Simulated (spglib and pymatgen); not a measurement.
TeAsRu in P2₁/c

Space group P2₁/c (No. 14); a = 6.3923 Å, b = 6.3272 Å, c = 6.4407 Å, α = γ = 90.00°, β = 113.30°

| atom | site | symmetry | x | y | z |
|---|---|---|---|---|---|
| Te | 4e | 1 | 0.1560 | 0.3752 | 0.3667 |
| As | 4e | 1 | 0.6461 | 0.1436 | 0.3303 |
| Ru | 4e | 1 | 0.7150 | 0.4910 | 0.2052 |

Question: Do the factor-group analysis of the Γ-point phonons.

Answer: Point group 2/m, 12 atoms in the primitive cell, 36 modes. Γ = 9Ag + 9Bg + 9Au + 9Bu. Acoustic: Au + 2Bu. IR active: 8Au + 7Bu. Raman active: 9Ag + 9Bg. Silent: none. (Labels as in phonopy's character tables, standard setting.)

Coordinates from mp-1095634 of the Materials Project (computed, not measured). Worked out with spglib and pymatgen to 0.01 Å.
